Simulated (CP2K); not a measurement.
**Convergence study of the k-point mesh for YSF (P4mm, 6 atoms in the cell)**

```
CELL_PARAMETERS angstrom
      3.79185     0.00000     0.00000
      0.00000     3.79185     0.00000
      0.00000     0.00000     6.86080
ATOMIC_POSITIONS crystal
  Y  0.00000 0.50000 0.23452
  Y  0.50000 0.00000 0.77277
  S  0.00000 0.50000 0.64557
  S  0.50000 0.00000 0.35443
  F  0.00000 0.00000 0.00000
  F  0.50000 0.50000 0.00000
```

Method of the run: PBEsol, GPW, DZVP-MOLOPT-SR-GTH basis, GTH-PBE potentials (GTH_POTENTIALS) run with CP2K.

Base settings: CUTOFF = 550 Ry; REL_CUTOFF = 50 Ry; KPOINTS/SCHEME = MACDONALD 3 3 2 0 0 0.25; XC_FUNCTIONAL = PBE:PBESOL; Y/BASIS_SET = DZVP-MOLOPT-SR-GTH-q11; Y/POTENTIAL = GTH-PBE-q11; S/BASIS_SET = DZVP-MOLOPT-SR-GTH-q6; S/POTENTIAL = GTH-PBE-q6; F/BASIS_SET = DZVP-MOLOPT-SR-GTH-q7; F/POTENTIAL = GTH-PBE-q7.

The second cell is the first with its lattice scaled by 0.98.

Only quantities that move along the ladder and can be compared are tabulated.

The starting cell comes from a database of computed structures (which also holds hypothetical and non-ambient phases and stackings), without a prior relaxation at this level. Its lattice was rescaled by up to half a per cent. One atom was moved a little off its site on purpose. Values carry the incompleteness of an atom-centred basis. The potentials were made for another functional than the one used. In the base run, with a pressure of about -4 GPa the cell is away from its equilibrium volume at this level.

```csv
KPOINTS/SCHEME,free energy less the last step's (meV/atom),energy of the compressed cell less the first (meV/atom),pressure (GPa),largest difference of a force vector from the last step's (eV/Å),gap on the mesh (eV)
MACDONALD 2 2 1 0.25 0.25 0,86.53,1.45,-3.10,0.269,1.085
MACDONALD 3 3 2 0 0 0.25,12.55,-3.02,-3.79,0.008,1.180
MACDONALD 4 4 2 0.125 0.125 0.25,2.15,-4.36,-3.98,0.011,1.199
MACDONALD 4 4 3 0.125 0.125 0,1.81,-4.40,-3.99,0.008,1.199
MONKHORST-PACK 5 5 3,0.37,-4.68,-4.03,0.001,1.204
MACDONALD 6 6 3 0.08333333333 0.08333333333 0,0.11,-4.73,-4.04,0.000,1.205
MACDONALD 6 6 4 0.08333333333 0.08333333333 0.125,0.10,-4.74,-4.04,0.000,1.205
MACDONALD 7 7 4 0 0 0.125,0.03,-4.75,-4.04,0.000,1.205
MACDONALD 8 8 4 0.0625 0.0625 0.125,0.01,-4.76,-4.04,0.000,1.205
MACDONALD 8 8 5 0.0625 0.0625 0,0.01,-4.76,-4.04,0.000,1.205
MONKHORST-PACK 9 9 5,0.00,-4.76,-4.04,0.000,1.205
```

Coarsest KPOINTS/SCHEME that holds the free energy within 0.5 meV/atom of the last step, with all finer ones: MONKHORST-PACK 5 5 3; the step before is off by 1.8 meV/atom.

Coarsest KPOINTS/SCHEME that holds the energy of the compressed cell less the first within 1 meV/atom of the last step, with all finer ones: MACDONALD 4 4 2 0.125 0.125 0.25; the step before is off by 1.7 meV/atom.

The energy difference between the two cells stays within 1 meV/atom of the last step's from MACDONALD 4 4 2 0.125 0.125 0.25 on, the total only from MONKHORST-PACK 5 5 3 on: much of the error is common to both cells and cancels.
